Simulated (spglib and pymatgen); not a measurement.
## CsSbS$_{6}$(O$_{3}$F)$_{6}$ structure problem

Space group R-3, hexagonal axes (No. 148); a = b = 11.8599 Å, c = 11.7039 Å, α = β = 90.00°, γ = 120.00°

| atom | site | symmetry | x | y | z |
|---|---|---|---|---|---|
| Cs | 3a | -3. | 0.0000 | 0.0000 | 0.0000 |
| Sb | 3b | -3. | 0.0000 | 0.0000 | 0.5000 |
| S | 18f | 1 | 0.4374 | 0.1571 | 0.0143 |
| O | 18f | 1 | 0.1617 | 0.0662 | 0.4084 |
| O | 18f | 1 | 0.3131 | 0.1402 | 0.0351 |
| O | 18f | 1 | 0.1439 | 0.1652 | 0.2303 |
| F | 18f | 1 | 0.0389 | 0.6217 | 0.0608 |

Primitive lattice vectors (Å):
```
 5.9299   3.4236   3.9013
-5.9299   3.4236   3.9013
 0.0000  -6.8473   3.9013
```

### Question
Compute the reciprocal basis b1, b2, b3 (a_i·b_j = 2π δ_ij).

### Answer
rows in 1/Å:
```
 0.5298   0.3059   0.5368
-0.5298   0.3059   0.5368
 0.0000  -0.6117   0.5368
```

Zone volume 0.5220 Å⁻³.

### Question
How many irreducible k-points remain of a Γ-centred 6×6×6 mesh, with time reversal?

### Answer
40 of 216.

### Question
Give a standard band path and its points in this reciprocal basis.

### Answer
This is not unique; one that fits is the path of Hinuma et al. (seekpath, lattice type hR2): Γ–L, L–T, T–P_0, P_2–Γ, Γ–F.

```json
[
 {"point": "Γ", "k1": "0.0000", "k2": "0.0000", "k3": "0.0000"},
 {"point": "L", "k1": "0.5000", "k2": "0.0000", "k3": "0.0000"},
 {"point": "T", "k1": "0.5000", "k2": "-0.5000", "k3": "0.5000"},
 {"point": "P_0", "k1": "0.3831", "k2": "-0.6169", "k3": "0.3831"},
 {"point": "P_2", "k1": "0.3831", "k2": "0.3831", "k3": "0.3831"},
 {"point": "F", "k1": "0.5000", "k2": "-0.5000", "k3": "0.0000"}
]
```

The structure is the DFT-relaxed one (GGA, GGA+U or r2SCAN) of Materials Project entry mp-505281. By spglib and pymatgen, symprec 0.01 Å.
